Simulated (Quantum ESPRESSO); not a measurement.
Field gradients of K₂LiTlF₆ from the PAW reconstruction of the field gradient on a scalar-relativistic PBE ground state (a modified build of Quantum ESPRESSO, JTH datasets), 22.5 Ha, k-mesh 5×5×5 through Γ:

```
CELL_PARAMETERS angstrom
      0.00000     4.30741     4.17947
      4.30741     0.00000     4.17947
      4.30741     4.30741     0.00000
ATOMIC_POSITIONS crystal
  K  0.75000 0.75000 0.75000
  K  0.25000 0.25000 0.25000
  Li 0.50000 0.50000 0.50000
  Tl 0.00000 0.00000 0.00000
  F  0.74557 0.25443 0.25443
  F  0.25443 0.74557 0.74557
  F  0.25443 0.74557 0.25443
  F  0.74557 0.25443 0.74557
  F  0.26065 0.26065 0.73935
  F  0.73935 0.73935 0.26065
```
The cell was made here from a computed Materials Project entry: strained by -2 % along the cube axis and by +1 % across it, atoms relaxed (PBE without dispersion, pw.x of Quantum ESPRESSO, symmetry kept). The parent is K2LiTlF6 in Fm-3m; whether this form has been observed was not checked. Stability against distortions was not tested.

Vzz is the sum of three terms, each taken along its main axis: the smooth valence density, the ions (nucleus and frozen core) with the augmentation charges of all other spheres, and the all-electron minus smooth density in the atom's own sphere. The split hangs on the datasets.  Cores are frozen. Against all-electron runs on small test molecules, this scheme's |Vzz| missed by −6 to +4 % (−29 % in KF) on F. Tl had no test against all-electron runs. Spin–orbit coupling is left out, a limit on Tl.

```tsv
site	smooth valence density	ions and other spheres	own sphere	Vzz (a.u.)
Tl (atom 4)	-0.005	0.005	___	___
F1 (atoms 5, 6, 7, 8)	0.028	0.161	___	___
F2 (atoms 9, 10)	0.016	0.178	___	___
```

Problem. Fill in the missing entries.

Solution. 
- Tl (atom 4), own sphere: -0.140
- Tl (atom 4), Vzz (a.u.): -0.140
- F1 (atoms 5, 6, 7, 8), own sphere: 0.883
- F1 (atoms 5, 6, 7, 8), Vzz (a.u.): 1.072
- F2 (atoms 9, 10), own sphere: 0.902
- F2 (atoms 9, 10), Vzz (a.u.): 1.096
